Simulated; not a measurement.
Consider the optical edge of BaSrYBiO6 (F-43m).

```cif
data_structure
_symmetry_space_group_name_H-M 'P 1'
_symmetry_Int_Tables_number 1
_cell_length_a 6.1212
_cell_length_b 6.1212
_cell_length_c 6.1212
_cell_angle_alpha 60.000
_cell_angle_beta 60.000
_cell_angle_gamma 60.000
_cell_volume 162.18
loop_
_atom_site_label
_atom_site_type_symbol
_atom_site_fract_x
_atom_site_fract_y
_atom_site_fract_z
_atom_site_occupancy
Ba1 Ba 0.25000 0.25000 0.25000 1
Sr2 Sr 0.75000 0.75000 0.75000 1
Y3 Y 0.50000 0.50000 0.50000 1
Bi4 Bi 0.00000 0.00000 0.00000 1
O5 O 0.75582 0.24418 0.24418 1
O6 O 0.24418 0.75582 0.75582 1
O7 O 0.75582 0.75582 0.24418 1
O8 O 0.24418 0.24418 0.75582 1
O9 O 0.24418 0.75582 0.24418 1
O10 O 0.75582 0.24418 0.75582 1
```

The cell and positions are those that the Materials Project relaxed with its own functionals (PBE, PBE+U or r2SCAN), kept fixed. Spin-orbit coupling is left out unless a run names it.

A Bethe-Salpeter run (PBE orbitals; 10×10×10 mesh, bands v4 to c2, scissors 1.455 eV, screening to 110 eV, broadening 0.05 eV) has a direct gap of 3.43 eV among its transition levels and RPA ε∞ of 4.45.

Question: Predict the lowest singlet and triplet excitons.

The lowest singlet lies at 3.086 eV, 0.347 eV below the direct gap of 3.433 eV; all 8 listed states are dark or nearly so. Averaged over the axes and within the window, the tallest peak of ε₂ lies at 4.7 eV without the electron-hole interaction and at 4.0 eV with it (not always the same feature), and its height goes from 3.6 to 3.1; the share of the area under ε₂ that lies below the direct gap goes from 1 % (broadening alone) to 2 %. One cell of this mesh carries a screened Coulomb term of about 0.17 eV (Madelung constant of a cube times e² over ε∞ and the supercell's size), and the binding is 2.1 times that, so the term does not set it; only a second mesh can show it settled.

Limits: static screening, a rigid shift from a G0W0 run not at the basis limit; no spin-orbit coupling.

Run time: 7.5 min on 1 × NVIDIA H100 80GB HBM3 (shared by up to 6 runs) with 2 threads of AMD EPYC 7R13 (Zen 3), shared host (G0W0 and BSE, PBE, BaSrYBiO6, 10 atoms, k-mesh 10×10×10, cutoff 420 eV, 111 empty bands, screening cutoff 110 eV, plasmon pole).

[Paths, hosts, dates, memory and timing lines, banners, echoed tables and standing remarks are left out of the program output.]

[Logs are printed without paths, hosts, clocks, repeated set-up lines and the standing remarks that a program may print on its own settings, such as how far it seeks lower states.]

[Runs of the session that timed out or met a known fault of the program may be left out.]

[Cells called generated may have been cut or substituted from an entry of the Crystallography Open Database or the Materials Project.]

[Hosts, paths, dates, database ids (printed as entryN), source tags and the programs' standing remarks are cut or masked in the printed files.]
